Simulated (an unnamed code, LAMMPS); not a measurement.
# Gaps and forces of aqueous N(CH3)4+ and F-, 1.6 mol of salt per kg of water at 280 K (612 atoms) up the ladder of functionals, part 2 of 2

Wanted: a ladder of functionals for aqueous N(CH3)4+ and F-, 1.6 mol of salt per kg of water at 280 K (612 atoms) at one geometry.

unnamed code; Kohn-Sham DFT, PBE+D3(BJ), PAW (set soft_2), plane waves.

The cell: 20 C, 5 N, 408 H, 174 O and 5 F. The network of contacts between molecules at the start is that of the classical potential that made the cell. The density was typed from a rule of thumb and may lie off the real one at this temperature. Sampling is at Γ alone, for a cell whose shortest periodic width is 18 Å.

So far. Step 10 (Functional B3LYP+D3(BJ)): Forces differ from the reference by 309 meV/Å r.m.s., 55 % of their size; the pressure by -1.8 GPa and the gap by +2.1 eV. It took 2.4 min and 26 cycles; the reference's time can't be set against it, since the two runs asked for unlike analyses. Step 11 (Functional PBE0+D3(BJ), support functions): Forces differ from the reference by 344 meV/Å r.m.s., 62 % of their size; the pressure by -2.3 GPa and the gap by +2.6 eV.

**14. What the reference run shows**

The comparisons rest on this run, so its electronic structure is set out here.

Length of the force by element:

```csv
element,coordination,atoms,mean length of the force (eV/Å),spread,least,most
C,all,20,1.91,0.744,0.799,3.50
F,all,5,0.343,0.131,0.209,0.511
H,all,408,0.893,0.358,0.118,2.52
N,all,5,1.81,0.848,0.937,3.24
O,all,174,0.653,0.281,0.118,1.34
```

Löwdin charges by element (they lack the spilled electrons, 0.029 e an atom on average):

```csv
element,coordination,atoms,mean charge (e),spread,least,most
C,all,20,-0.348,0.0094,-0.368,-0.326
F,all,5,-0.553,0.0093,-0.569,-0.541
H,all,408,0.363,0.0596,0.183,0.428
N,all,5,0.150,0.0024,0.145,0.152
O,all,174,-0.696,0.0234,-0.765,-0.624
```

Density of states as counts of states in windows of 1 eV (from the Fermi level), total and some projections:

```csv
from (eV),to (eV),total,O p,H s,C p
-14,-13,0.0,0.0,0.0,0.0
-13,-12,0.1,0.0,0.0,0.0
-12,-11,9.9,0.0,3.8,2.0
-11,-10,28.5,19.1,8.5,0.0
-10,-9,182.2,109.8,52.2,9.9
-9,-8,160.8,104.9,45.8,4.4
-8,-7,36.7,13.6,9.1,11.1
-7,-6,116.1,66.3,18.1,14.8
-6,-5,167.6,101.5,21.6,19.4
-5,-4,159.2,134.7,4.9,0.5
-4,-3,210.3,201.9,1.3,0.3
-3,-2,118.8,116.6,0.5,0.2
-2,-1,3.9,3.8,0.0,0.0
-1,1,0.0,0.0,0.0,0.0
1,2,2.0,0.1,1.3,0.0
2,3,15.2,1.1,9.2,0.1
3,4,47.7,3.1,24.3,3.4
4,5,76.9,5.4,36.6,4.2
```

The curve was stored every 0.100 eV, coarse against its broadening of 0.08 eV, so these counts are rough.

Between -25 and -14 eV lie 398 more states.

Not all projections were asked for or kept, so they needn't add up to the total.

The levels nearest the highest filled one (over half full), pooled over k-points and spins:

```csv
level less the highest filled one (eV),occupation
-0.476,2
-0.419,2
-0.406,2
-0.335,2
-0.0758,2
0,2
3.58,0
4.13,0
4.20,0
4.35,0
4.38,0
4.49,0
```

Mean Löwdin charges: C -0.35, F -0.55, H +0.36, N +0.15, O -0.70 e (they miss 1.1 % of the electrons, so they add up to more than the cell's charge). The largest share in the top eV of filled states is O p (99 % of the projected weight), and in the lowest eV of empty states H s (69 % of the projected weight).

**15. Local order**

Bonds and neighbours are counted at the geometry of the runs.

Density 1.00 g/cm³, 9.740 Å³ an atom.

g(r), total and by pair (bins of 0.2 Å):

```csv
r (Å),total,H-H,H-O,H-C,H-F,H-N,O-O
0.90,2.29,0.00,6.05,0.00,0.00,0.00,0.00
1.10,2.76,0.00,5.60,14.75,0.00,0.00,0.00
1.30,0.00,0.00,0.00,0.00,0.00,0.00,0.00
1.50,0.15,0.00,0.07,0.00,0.97,0.00,0.00
1.70,1.52,2.25,1.13,0.00,7.95,0.00,0.00
1.90,0.71,0.47,1.25,0.00,2.67,0.00,0.00
2.10,0.68,0.88,0.34,0.00,0.25,14.70,0.00
2.30,0.63,1.22,0.19,0.05,0.00,0.94,0.00
2.50,0.77,1.23,0.16,1.86,0.00,0.00,0.22
2.70,1.00,1.00,0.53,2.13,0.31,0.00,2.79
2.90,0.94,0.76,0.90,1.05,0.55,0.00,2.47
3.10,1.03,0.80,1.47,0.51,2.06,0.00,0.81
3.30,1.11,0.86,1.51,1.28,1.73,0.00,0.86
3.50,1.07,1.02,1.27,1.11,0.67,0.00,0.72
3.70,1.10,1.20,1.11,0.98,0.42,0.08,0.97
3.90,1.06,1.16,0.99,1.05,1.39,0.45,0.96
4.10,1.02,1.09,0.92,0.92,1.04,0.84,1.11
4.30,0.97,0.98,0.92,0.84,0.86,1.26,1.17
4.50,1.00,0.99,0.99,0.72,1.21,1.78,1.14
4.70,0.97,0.94,0.99,0.74,1.05,1.53,0.98
4.90,0.95,1.00,0.89,0.83,0.82,0.77,1.02
5.10,1.00,0.96,1.01,0.97,0.95,1.69,1.06
5.30,1.00,0.96,1.04,1.12,1.04,0.99,0.92
5.50,0.98,0.94,1.01,0.93,1.01,0.96,0.94
5.70,1.04,1.06,1.04,1.06,1.03,0.61,0.91
5.90,1.04,0.99,1.08,1.16,1.00,1.33,0.92
6.10,1.01,1.04,1.00,0.96,0.96,0.72,0.96
6.30,1.02,1.06,0.99,1.12,0.88,0.91,0.99
```

Bonds by pair of elements; cutoffs follow the first minimum of g(r), held within bounds set by covalent radii, and pairs that aren't listed don't count as bonded:

```csv
pair A-B,cutoff (Å),bonds,mean length (Å),spread (Å),shortest (Å),B about A,A about B
H-O,1.21,348,1,0,1,0.853,2
H-C,1.34,60,1.09,0.031,1.03,0.147,3
C-N,1.79,20,1.51,0.028,1.46,1,4
```

How many atoms have how many bonded neighbours:

```csv
element,mean,0,1,2,4
C,4,0,0,0,20
F,0,5,0,0,0
H,1,0,408,0,0
N,4,0,0,0,5
O,2,0,0,174,0
```

Hydrogen bonds between water molecules (O–O under 3.5 Å, H–O···O angle under 30°):

```csv
hydrogen bonds to other water,molecules
0,0
1,1
2,23
3,65
4,76
5,8
6,1
```

First shells of the ions:

```csv
ion,count,shell,mean number
F,5,H within 2.3 A,6.2
```

By these cutoffs all C atoms have 4, all H atoms have 1 and all N atoms have 4 bonded neighbours. The 174 water molecules hold 3.4 hydrogen bonds each to other water on average, with a mean O–O distance of 2.84 Å. Ion shells in this frame: F 6.2 (H within 2.3 Å).

The surroundings of N70, one of the 5 N atoms, nearest first, numbered as they follow in the input and with coordinates relative to it.

```csv
atom,x,y,z,distance (Å),bonds,Löwdin charge (e),Fx,Fy,Fz (eV/Å)
N70,0.00,0.00,0.00,0.00,4,0.15,0.06,3.11,0.91
C71,-0.52,-1.35,-0.19,1.46,4,-0.37,-0.03,0.12,-0.82
C72,0.62,0.53,-1.28,1.52,4,-0.34,0.33,-1.05,-0.42
C69,-1.12,0.97,0.34,1.52,4,-0.36,0.82,1.44,0.00
C73,0.98,0.16,1.19,1.55,4,-0.34,-0.54,-2.67,-0.52
H78,-0.63,-1.79,0.74,2.04,1,0.24,-0.58,-0.76,2.33
H85,1.79,-0.52,0.86,2.05,1,0.21,0.13,0.35,0.87
H79,-1.52,-1.26,-0.65,2.07,1,0.22,0.51,-0.38,-0.47
H77,0.24,-1.98,-0.63,2.09,1,0.24,-0.15,-0.04,-0.91
H75,-1.66,0.58,1.14,2.09,1,0.22,-1.15,-1.08,1.13
H82,0.71,1.60,-1.16,2.10,1,0.22,0.41,0.46,0.14
H80,-0.10,0.36,-2.11,2.14,1,0.22,0.10,-0.18,0.40
H84,1.27,1.16,1.31,2.16,1,0.23,0.58,1.34,-0.48
H74,-1.75,1.16,-0.51,2.16,1,0.22,-0.19,-0.06,-0.39
H81,1.59,0.01,-1.51,2.19,1,0.21,-0.82,0.50,0.38
H76,-0.76,1.96,0.78,2.24,1,0.21,0.20,-1.17,-1.03
H83,0.51,-0.12,2.18,2.25,1,0.21,0.10,-0.25,-1.24
```

The column of bonds counts only the pairs H-O within 1.21 Å, H-C within 1.34 Å, C-N within 1.79 Å; other neighbours, such as metal atoms beside each other in a compound, aren't counted, and periodic images can show an atom twice.

**16. Summary of results**

```
free energy per atom                             : -190.0262 eV/atom
pressure                                         : -1.972 GPa
r.m.s. force component                           : 0.5574 eV/Å
gap (highest filled to lowest empty level) : 3.584 eV
wall time of the 9 DFT runs                      : 9.4 min
```

What this shows: In order of size, the gap is 3.26 eV (LDA), 3.52 eV (PBEsol), 3.58 eV (PBE), 4.19 eV (r2SCAN), 5.44 eV (HSE06), 5.67 eV (B3LYP) and 6.22 eV (PBE0). Among the changes of functional, dispersion, potentials or spin set against this reference that can be judged, functional PBE0+D3(BJ) moves the forces most, by 334 meV/Å r.m.s. (60 %). Left aside here: functional HSE06+D3(BJ), support functions (343 meV/Å) and functional PBE0+D3(BJ), support functions (344 meV/Å). The gap changes by +1.86 eV with HSE06 (besides, the parameters of the dispersion term change with the functional).

The highest filled and lowest empty levels differ by 3.58 eV (at Γ alone); a semilocal functional tends to put such gaps too low. In a disordered cell it changes from sample to sample and from frame to frame. By these cutoffs all C atoms have 4, all H atoms have 1 and all N atoms have 4 bonded neighbours. The 174 water molecules hold 3.4 hydrogen bonds each to other water on average, with a mean O–O distance of 2.84 Å.

What to keep in mind: The force components of 0.56 eV/Å r.m.s. hold both thermal displacement and the mismatch between the potential that made the cell and DFT, above all in bond lengths inside molecules. The pressure of -2.0 GPa is that of one thermal frame, in which the classical model's bond lengths enter as well as the volume, without the kinetic term and with the strain of bonds inside molecules.

Measured cost of this study's runs, whether or not they are used above (H408C20N5O174F5, 612 atoms), on shared hosts:

| program | run | level | k-mesh | cutoff | hardware | wall time |
| --- | --- | --- | --- | --- | --- | --- |
| unnamed code | SCF and DOS | PBE+D3(BJ) | 1×1×1 | 420 eV | 1 × NVIDIA GB200 with 32 threads of Arm Neoverse V2 | 5.7 s |
| unnamed code | SCF and DOS | HSE06+D3(BJ) | 1×1×1 | 420 eV | 1 × NVIDIA GB200 with 32 threads of Arm Neoverse V2 | 2.4 min |
| unnamed code | SCF and DOS | r2SCAN+D3(BJ) | 1×1×1 | 500 eV | 1 × NVIDIA GB200 with 32 threads of Arm Neoverse V2 | 8.5 s |
| unnamed code | SCF and DOS | LDA | 1×1×1 | 420 eV | 1 × NVIDIA GB200 with 32 threads of Arm Neoverse V2 | 5.3 s |
| unnamed code | SCF and DOS | HSE06+D3(BJ), medium-accuracy support functions | 1×1×1 | 631 eV | 1 × NVIDIA GB200 with 32 threads of Arm Neoverse V2 | 44 s |
| unnamed code | SCF and DOS | PBE0+D3(BJ) | 1×1×1 | 420 eV | 1 × NVIDIA GB200 with 32 threads of Arm Neoverse V2 | 2.4 min |
| unnamed code | SCF and DOS | PBEsol+D3(BJ) | 1×1×1 | 420 eV | 1 × NVIDIA GB200 with 32 threads of Arm Neoverse V2 | 5.2 s |
| unnamed code | SCF and DOS | B3LYP+D3(BJ) | 1×1×1 | 420 eV | 1 × NVIDIA GB200 with 32 threads of Arm Neoverse V2 | 2.4 min |
| unnamed code | SCF and DOS | PBE0+D3(BJ), medium-accuracy support functions | 1×1×1 | 631 eV | 1 × NVIDIA GB200 with 32 threads of Arm Neoverse V2 | 68 s |

[Logs are printed without paths, hosts, clocks, repeated set-up lines and the standing remarks that a program may print on its own settings, such as how far it seeks lower states.]

[Hosts, paths, dates, database ids (printed as entryN), source tags and the programs' standing remarks are cut or masked in the printed files.]
